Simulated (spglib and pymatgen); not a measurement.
Space group C2/m (No. 12); a = 10.452 Å, b = 4.457 Å, c = 7.121 Å, α = γ = 90.00°, β = 131.77°

| atom | site | symmetry | x | y | z |
|---|---|---|---|---|---|
| Y | 4i | m | 0.0371 | 0.5000 | 0.2970 |
| Ga | 4i | m | 0.1580 | 0.0000 | 0.1061 |
| Au | 4i | m | 0.1769 | 0.0000 | 0.7163 |

Problem. Compute the powder pattern for Mo Kα radiation (λ = 0.71073 Å).

Solution. Simulated powder pattern, Mo Kα, λ = 0.71073 Å (kinematic, ideal powder, no thermal factors, no anomalous dispersion; the 30 strongest lines at most, above 1 %, up to 2θ = 45°):

```csv
2θ (°),d (Å),I/Imax (%),hkl
7.83,5.204,29,(-2 0 1)
10.80,3.778,43,(-1 1 1)
11.46,3.560,28,(-2 0 2)
14.97,2.727,55,(111)
15.38,2.655,39,(002)
15.51,2.633,29,(-1 1 2)
15.67,2.607,79,(-3 1 2)
15.70,2.602,21,(-4 0 2)
16.85,2.425,17,(-4 0 1)
17.91,2.283,13,(-2 0 3)
18.11,2.257,21,(-4 0 3)
18.22,2.245,100,(310)
18.35,2.229,57,(020)
19.54,2.095,11,(-3 1 3)
21.40,1.914,12,(112)
21.69,1.889,12,(-2 2 2)
21.75,1.884,18,(-5 1 2)
22.04,1.859,17,(-1 1 3)
23.03,1.780,11,(-4 0 4)
24.03,1.707,24,(022)
24.24,1.693,13,(-4 2 2)
25.01,1.641,12,(-4 2 1)
25.90,1.586,16,(-4 2 3)
28.58,1.440,15,(113)
29.11,1.414,14,(-7 1 3)
29.78,1.383,14,(-7 1 4)
30.56,1.349,12,(-3 3 2)
31.99,1.290,20,(330)
32.01,1.289,18,(-3 1 5)
32.74,1.261,12,(421)
```

Coordinates from mp-1215979 of the Materials Project (computed, not measured). Worked out with spglib and pymatgen to 0.01 Å.
